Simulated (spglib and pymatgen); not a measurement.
An unreduced description of a crystal follows.

```cif
data_Pt2Si2Sm2
_chemical_formula_sum 'Pt2 Si2 Sm2'
_space_group_name_H-M_alt 'P 1'
_space_group_IT_number 1
_cell_length_a 7.77774
_cell_length_b 7.77773
_cell_length_c 14.98829
_cell_angle_alpha 15.520
_cell_angle_beta 144.581
_cell_angle_gamma 148.960
loop_
_space_group_symop_operation_xyz
  'x, y, z'
loop_
_atom_site_label
_atom_site_type_symbol
_atom_site_fract_x
_atom_site_fract_y
_atom_site_fract_z
_atom_site_occupancy
Pt1 Pt 0.61866 0.32840 0.98411 1
Pt2 Pt 0.36866 0.07840 0.73411 1
Si1 Si 0.78608 0.49582 0.81669 1
Si2 Si 0.53608 0.24582 0.56669 1
Sm1 Sm 0.20585 0.91559 0.39692 1
Sm2 Sm 0.95585 0.66559 0.14692 1
```

### Question
Determine the space group and list the independent atoms.

### Answer
Tetragonal, point group 4mm, Pearson symbol tI12; the primitive cell holds 6 atoms. Sites, in one of the equivalent choices of origin:

Space group I4₁md (No. 109); a = 4.162 Å, b = 4.162 Å, c = 14.399 Å, α = 90.00°, β = 90.00°, γ = 90.00°

```csv
atom,site,symmetry,x,y,z
Sm,4a,2mm.,0.0000,0.0000,0.2523
Si,4a,2mm.,0.0000,0.0000,0.8325
Pt,4a,2mm.,0.0000,0.0000,0.6651
```

The structure is the DFT-relaxed one (GGA, GGA+U or r2SCAN) of Materials Project entry mp-1077109. By spglib and pymatgen, symprec 0.01 Å.
